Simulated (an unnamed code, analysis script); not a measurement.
**Fixed-spin-moment curve of BaMn2As2**

It takes space group I4/mmm (No. 139, tetragonal). The conventional cell has a = 4.264 Å, b = 4.264 Å, c = 13.381 Å, α = 90.00°, β = 90.00°, γ = 90.00°. Ba has 8 As at 3.54 Å nearest. Mn has 4 As at 2.61 Å nearest. Nearest to As lie 4 Mn at 2.61 Å and 4 Ba at 3.54 Å. Farther neighbours are not listed.

```xyz
5
Lattice="-2.1318 2.1318 6.6905 2.1318 -2.1318 6.6905 2.1318 2.1318 -6.6905" Properties=species:S:1:pos:R:3 pbc="T T T"
Ba    0.0000    0.0000    0.0000
Mn    0.0000    2.1318    3.3452
Mn    2.1318    0.0000    3.3452
As    0.0000    0.0000    8.5381
As    0.0000    0.0000    4.8429
```

```yaml
method: PBE, PAW set soft_2; collinear runs at fixed total moment and in a field on the spins (and 4 further levels or steps)
program: the unnamed code and analysis script 1
settings_of_one_run: cutoff 420 eV, 12×12×12 k-mesh, Fermi-Dirac occupations, smearing width 0.05 eV
notes: In doubt: warnings of the run leave room for a lower electronic state (unnamed code, analysis script), so energies may not be the lowest and differences between runs may mislead. The program’s warnings: look outside group and minimisation memory short.
state_of_the_free_run: ferromagnetic
net_moment_of_the_free_run: 7.83 μB
lowest_of_the_fixed_moments_tried: M = 7.778 μB, -1710 meV
dm_db_between_0_and_300_t: 0.308 μB a cell per 1000 T
```

At this level the system is magnetic: the free run keeps 3.62 μB on the largest site. No other order was typed. Among the fixed moments, E(M) falls 1710 meV below the state without spin and is lowest near 7.778 μB on this grid.

Measured cost of this study's runs, whether or not they are used above (unnamed code, BaMn2As2, 5 atoms, cutoff 420 eV), on shared hosts:

| run | level | k-mesh | hardware | runs | wall time |
| --- | --- | --- | --- | --- | --- |
| SCF | PBE, spin-polarised | 12×12×12 | 1 thread of Arm Neoverse V1 | 14 | 3 to 8.6 min each |
| SCF, from a saved state | PBE, spin-polarised | 13×13×13 | 2 threads of Arm Neoverse V1 | 1 | 66 s |
| SCF | PBE | 12×12×12 | 1 thread of Arm Neoverse V1 | 2 | 48 to 60 s each |
| SCF (altered settings) | PBE, spin-polarised | 12×12×12 | 2 threads of Arm Neoverse V1 | 1 | 5.4 min |

Each time is that of one step. Some steps read the files of earlier runs, which need not all be listed here.

[Logs and program files are shortened in this print: banners, set-up blocks, solver, clock and traceback lines can be left out without a mark of their own.]

[Logs are printed without paths, hosts, clocks, repeated set-up lines and the standing remarks that a program may print on its own settings, such as how far it seeks lower states.]

[Hosts, paths, dates, database ids (printed as entryN), source tags and the programs' standing remarks are cut or masked in the printed files.]
